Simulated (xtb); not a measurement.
C3H11ClSi2, SMILES CC[Si@@](C)([SiH3])Cl. All values are semi-empirical tight-binding results from xtb (GFN2-xTB unless named), good for trends rather than for accurate numbers. The structure is a stationary point at GFN2-xTB. The structure was generated by enumeration; whether it is a known compound was not checked. The values are those of a single conformer.

Computed properties:
```yaml
orbital_gap: 4.44 eV
dipole_moment: 1.94 D
zero_point_energy: 80.0 kcal/mol
G − E(el) at 298.15 K (modified RRHO): 56.4 kcal/mol
static polarisability (D4 model): 106.9 bohr³
solvation energy, GFN2-xTB/ALPB(water): -1.8 kcal/mol
solvation energy, GFN2-xTB/ALPB(dmso): -6.6 kcal/mol
```
